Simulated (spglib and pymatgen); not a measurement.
## SrSi₃Ni structure problem

The cell below is in an arbitrary setting: basis, origin, orientation and order of atoms are not standard.

```
CELL_PARAMETERS angstrom
      1.29787    -0.11400     5.56117
      2.25683     2.15561    -4.78374
     -6.34546    -0.71665     8.50350
ATOMIC_POSITIONS crystal
  Ni 0.31520 0.33623 0.77485
  Si 0.92038 0.94141 0.88003
  Si 0.07251 0.09354 0.53216
  Si 0.42038 0.44141 0.38003
  Sr 0.66932 0.69035 0.12897
```

Q: Reduce this cell to its standard setting and name the space group.

A: Tetragonal, point group 4mm, Pearson symbol tI10; the primitive cell holds 5 atoms. Sites, in one of the equivalent choices of origin:

Space group I4mm (No. 107); a = 4.172 Å, b = 4.172 Å, c = 9.782 Å, α = 90.00°, β = 90.00°, γ = 90.00°

```csv
atom,site,symmetry,x,y,z
Sr,2a,4mm,0.0000,0.0000,0.5989
Si,2a,4mm,0.0000,0.0000,0.0021
Si,4b,2mm.,0.0000,0.5000,0.3500
Ni,2a,4mm,0.0000,0.0000,0.2448
```

Structure: Materials Project mp-1069139, relaxed with DFT. Analysis: spglib and pymatgen, 0.01 Å.
